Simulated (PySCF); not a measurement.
Gas-phase reaction: SiH₂(NH₂)₂ + 4 Si₂N ⇌ 6 SiN + 3 SiH₂

Computed with PySCF (xtb for GFN2) and rigid-rotor harmonic-oscillator thermochemistry at 1 bar. † marks an energy on the PBE0/def2-TZVP geometry and frequencies; other levels use their own. Open shells (unrestricted): Si₂N (multiplicity 2), SiN (multiplicity 2); the rest are closed-shell singlets. GFN2 has no spin-polarisation term. Spin-orbit splitting is ignored; it lowers the true energy and changes the entropy of Si₂N. B3LYP is the form with VWN-RPA correlation. SiH₂(NH₂)₂: computed as isolated molecules; such fragments, hydroxides, amides, oligomers or adducts are transient or little studied in the gas.

```json
[
 {"level": "B3LYP/def2-TZVP†", "ΔH°(298 K), kJ": "2261"},
 {"level": "BLYP/def2-TZVP†", "ΔH°(298 K), kJ": "2131"},
 {"level": "GFN2-xTB", "ΔH°(298 K), kJ": "1452"},
 {"level": "M06-2X/def2-TZVP†", "ΔH°(298 K), kJ": "[?]"},
 {"level": "PBE/def2-TZVP†", "ΔH°(298 K), kJ": "[?]"},
 {"level": "PBE0/def2-QZVP†", "ΔH°(298 K), kJ": "2375"},
 {"level": "r2SCAN/def2-TZVP†", "ΔH°(298 K), kJ": "[?]"},
 {"level": "LDA/def2-TZVP†", "ΔH°(298 K), kJ": "2522"},
 {"level": "ωB97X-V/def2-TZVP†", "ΔH°(298 K), kJ": "[?]"}
]
```

Problem. What belongs in the gaps?

Solution. 
- M06-2X/def2-TZVP†, ΔH°(298 K), kJ: 2400
- PBE/def2-TZVP†, ΔH°(298 K), kJ: 2255
- r2SCAN/def2-TZVP†, ΔH°(298 K), kJ: 2325
- ωB97X-V/def2-TZVP†, ΔH°(298 K), kJ: 2333
